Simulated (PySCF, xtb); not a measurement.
BeF, SMILES [Be+][F], charge +1.

GFN2-xTB run with xtb 6.7.1 at its own geometry gives an orbital gap of 4.43 eV.

Geometry: PBE0-D3(BJ)/def2-TZVPD. The spin state was assumed, not searched.

### Question
What does PySCF with M06-2X/def2-TZVPD give? (An estimate is asked for; the answer gives what the named calculation found.)

### Answer
gap 10.40 eV (levels -21.41 and -11.01 eV).
